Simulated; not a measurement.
Input (B97M-V/def2-TZVPD):

Input for the program:
```yaml
crystal:
  periodic: [false, false, false]
  atoms:
    - {symbol: Zr, position_ang: [0.91785357, -0.40316411, 0.19130553]}
    - {symbol: O, position_ang: [1.71409814, -0.17491251, -1.33221914]}
    - {symbol: Br, position_ang: [-1.44076938, 0.50073899, 0.08587234]}
basis:
  gaussian:
    orbitals: def2-TZVPD
hamiltonian:
  xc: {name: B97M-V}
magnetization: {spin_polarized: true, initial_magnetization: 1}
output: {forces: true}
```

Output:

```
Functional definition: B97M-V
integrals: 0.08 GiB planned
925 factors; their error is unknown
mean field: 0.77 GiB planned
mean field evaluation 1: about -73351.6198 eV, gradient 5.6e1 eV
mean field evaluation 2: about -73126.1583 eV, gradient 1.6e2 eV
mean field evaluation 4: about -73360.6080 eV, gradient 2.4e1 eV
mean field evaluation 8: about -73363.8976 eV, gradient 2.2e-1 eV
mean field evaluation 16: about -73363.8937 eV, gradient 6.0e-4 eV
mean field evaluation 32: about -73363.3596 eV, gradient 1.3e-5 eV
mean field -73363.89370114 eV, -2696.0733656836 hartree, gradient 1.4e-5 eV, S^2 0.756681; 5 other end points of the search recorded, 0 dependent functions left out
the calculation of the forces begins
reference -73363.89377877 eV, -2696.0733685364 hartree; 28, 27 occupied and 109, 110 virtual orbitals, 925 factors
Total energy: -73363.89377877 eV, -2696.0733685364 hartree
Atom 0 at     0.917854    -0.403164     0.191306 Å, force    -0.008027     0.024062    -0.061700 eV/Å
Atom 1 at     1.714098    -0.174913    -1.332219 Å, force    -0.060422    -0.002749     0.073018 eV/Å
Atom 2 at    -1.440769     0.500739     0.085872 Å, force     0.068449    -0.021313    -0.011319 eV/Å
Dipole moment:     0.409852    -0.439706     0.844465 e Å
```

The spin state was set by rule; other spins were not relaxed.
